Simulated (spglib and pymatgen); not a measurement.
## Mg(BC)₂ structure problem

The cell below is in an arbitrary setting: basis, origin, orientation and order of atoms are not standard.

```cif
data_C16B16Mg8
_chemical_formula_sum 'B16 C16 Mg8'
_space_group_name_H-M_alt 'P 1'
_space_group_IT_number 1
_cell_length_a 11.99173
_cell_length_b 9.43039
_cell_length_c 10.32997
_cell_angle_alpha 117.159
_cell_angle_beta 94.817
_cell_angle_gamma 141.851
loop_
_space_group_symop_operation_xyz
  'x, y, z'
loop_
_atom_site_label
_atom_site_type_symbol
_atom_site_fract_x
_atom_site_fract_y
_atom_site_fract_z
_atom_site_occupancy
B1 B 0.94412 0.71869 0.06141 1
B2 B 0.95532 0.16669 0.57261 1
B3 B 0.17942 0.33439 0.31701 1
B4 B 0.46512 0.99529 0.57261 1
B5 B 0.67942 0.51039 0.31701 1
B6 B 0.45532 0.48549 0.57261 1
B7 B 0.20462 0.79159 0.81701 1
B8 B 0.20462 0.29159 0.81701 1
B9 B 0.95392 0.22849 0.06141 1
B10 B 0.70462 0.60359 0.81701 1
B11 B 0.70462 0.10359 0.81701 1
B12 B 0.44412 0.39989 0.06141 1
B13 B 0.22982 0.88479 0.31701 1
B14 B 0.72982 0.06079 0.31701 1
B15 B 0.45392 0.90969 0.06141 1
B16 B 0.96512 0.67649 0.57261 1
C1 C 0.42972 0.22259 0.06801 1
C2 C 0.20462 0.12409 0.81701 1
C3 C 0.70462 0.27109 0.81701 1
C4 C 0.98152 0.42559 0.06801 1
C5 C 0.47952 0.17259 0.56601 1
C6 C 0.68472 0.34799 0.31701 1
C7 C 0.42772 0.62079 0.56601 1
C8 C 0.20462 0.62409 0.81701 1
C9 C 0.97952 0.52139 0.56601 1
C10 C 0.48152 0.77439 0.06801 1
C11 C 0.92972 0.87379 0.06801 1
C12 C 0.72452 0.88779 0.31701 1
C13 C 0.70462 0.77109 0.81701 1
C14 C 0.92772 0.96959 0.56601 1
C15 C 0.22452 0.04719 0.31701 1
C16 C 0.18472 0.50739 0.31701 1
Mg1 Mg 0.46382 0.92829 0.31701 1
Mg2 Mg 0.44542 0.46689 0.31701 1
Mg3 Mg 0.75922 0.65449 0.62161 1
Mg4 Mg 0.15002 0.74069 0.01241 1
Mg5 Mg 0.94542 0.90989 0.31701 1
Mg6 Mg 0.25922 0.65449 0.62161 1
Mg7 Mg 0.65002 0.74069 0.01241 1
Mg8 Mg 0.96382 0.48529 0.31701 1
```

Q: Reduce this cell to its standard setting and name the space group.

A: Orthorhombic, point group mmm, Pearson symbol oS80; the primitive cell holds 40 atoms. Sites, in one of the equivalent choices of origin:

Space group Cmce (No. 64); a = 10.882 Å, b = 9.430 Å, c = 7.407 Å, α = β = γ = 90.00°

| atom | site | symmetry | x | y | z |
|---|---|---|---|---|---|
| Mg | 8f | m.. | 0.0000 | 0.2215 | 0.4908 |
| Mg | 8d | 2.. | 0.1523 | 0.0000 | 0.0000 |
| B | 16g | 1 | 0.1278 | 0.3406 | 0.2451 |
| B | 8e | .2. | 0.2500 | 0.0940 | 0.2500 |
| B | 8f | m.. | 0.0000 | 0.0880 | 0.2248 |
| C | 16g | 1 | 0.1245 | 0.1744 | 0.2241 |
| C | 8e | .2. | 0.2500 | 0.4265 | 0.2500 |
| C | 8f | m.. | 0.0000 | 0.4203 | 0.2699 |

Structure: Materials Project mp-3582, relaxed with DFT. By spglib and pymatgen, symprec 0.01 Å.
